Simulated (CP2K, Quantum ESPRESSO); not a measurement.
A CP2K input for a self-consistent single point of SrAl2 (P1, 6 atoms in the cell) (DFT LDA (Pade form), GPW, DZVP-MOLOPT-SR-GTH basis, GTH-PADE potentials (GTH_POTENTIALS)):

```
&GLOBAL
  PROJECT bulk
  RUN_TYPE ENERGY_FORCE
  PRINT_LEVEL MEDIUM
&END GLOBAL
&FORCE_EVAL
  METHOD Quickstep
  STRESS_TENSOR ANALYTICAL
  &DFT
    BASIS_SET_FILE_NAME BASIS_MOLOPT
    POTENTIAL_FILE_NAME GTH_POTENTIALS
    &QS
      METHOD GPW
      EPS_DEFAULT 1E-10
    &END QS
    &MGRID
      CUTOFF 500
      REL_CUTOFF 60
      NGRIDS 5
    &END MGRID
    &SCF
      SCF_GUESS ATOMIC
      EPS_SCF 1E-7
      MAX_SCF 100
      ADDED_MOS 6
      &DIAGONALIZATION
        ALGORITHM STANDARD
      &END DIAGONALIZATION
      &MIXING
        METHOD BROYDEN_MIXING
        ALPHA 0.3
        NBUFFER 10
        BETA 1
      &END MIXING
      &SMEAR ON
        METHOD GAUSSIAN
        SIGMA [eV] 0.1
      &END SMEAR
    &END SCF
    &KPOINTS
      SCHEME MACDONALD 4 4 4 0.125 0.125 0.125
    &END KPOINTS
    &XC
      &XC_FUNCTIONAL PADE
      &END XC_FUNCTIONAL
    &END XC
    &PRINT
      &MO
        EIGENVALUES T
        OCCUPATION_NUMBERS T
        NDIGITS 8
        FILENAME mo
        &EACH
          QS_SCF 0
        &END EACH
        ADD_LAST NUMERIC
      &END MO
      &MULLIKEN ON
      &END MULLIKEN
    &END PRINT
  &END DFT
  &SUBSYS
    &CELL
      ABC 5.83892700 5.83892715 5.83892729
      ALPHA_BETA_GAMMA 59.99999761 59.99999600 59.99999520
      PERIODIC XYZ
    &END CELL
    &COORD
      SCALED
      Sr      -0.00541500    -0.01061800     0.00870600
      Sr       0.25823900     0.25767800     0.24564600
      Al       0.62351200     0.61752200     0.62897600
      Al       0.12190200     0.62369900     0.63452900
      Al       0.62450300     0.63206700     0.11010400
      Al       0.62725900     0.12965100     0.62203900
    &END COORD
    &KIND Sr
      BASIS_SET DZVP-MOLOPT-SR-GTH-q10
      POTENTIAL GTH-PADE-q10
    &END KIND
    &KIND Al
      BASIS_SET DZVP-MOLOPT-SR-GTH-q3
      POTENTIAL GTH-PADE-q3
    &END KIND
  &END SUBSYS
  &PRINT
    &FORCES ON
    &END FORCES
    &STRESS_TENSOR ON
    &END STRESS_TENSOR
  &END PRINT
&END FORCE_EVAL
```

### Question
Give the Quantum ESPRESSO input for the same structure, mesh, smearing and functional.

### Answer
This is the input that was run; spellings and numerical settings could be chosen otherwise.

```fortran
&CONTROL
 calculation = 'scf'
 prefix = 'sral2'
 outdir = './work'
 pseudo_dir = './'
 tprnfor = .true.
 tstress = .true.
/
&SYSTEM
 ibrav = 0
 nat = 6
 ntyp = 2
 ecutwfc = 70
 occupations = 'smearing'
 smearing = 'gaussian'
 degauss = 0.0073499
/
&ELECTRONS
 conv_thr = 1e-10
 mixing_beta = 0.7
/
ATOMIC_SPECIES
Sr    87.6200  Sr.upf
Al    26.9815  Al.upf
ATOMIC_POSITIONS {crystal}
Sr   -0.0054150000   -0.0106180000    0.0087060000
Sr    0.2582390000    0.2576780000    0.2456460000
Al    0.6235120000    0.6175220000    0.6289760000
Al    0.1219020000    0.6236990000    0.6345290000
Al    0.6245030000    0.6320670000    0.1101040000
Al    0.6272590000    0.1296510000    0.6220390000
K_POINTS {automatic}
4 4 4  0 0 0
CELL_PARAMETERS {angstrom}
   0.0000000000     4.1287450000     4.1287450000
   4.1287450000     0.0000000000     4.1287450000
   4.1287450000     4.1287450000     0.0000000000
```

Basis settings and potentials, where a program has them, do not carry over. This input uses DFT, LDA (PW92), plane waves, PseudoDojo standard norm-conserving (LDA) pseudopotentials. LDA parametrisations can differ slightly between programs.

The starting cell comes from a database of computed structures (which also holds hypothetical and non-ambient phases and stackings), without a prior relaxation at this level. Its atoms were displaced at random from the sites of space group no. 227.
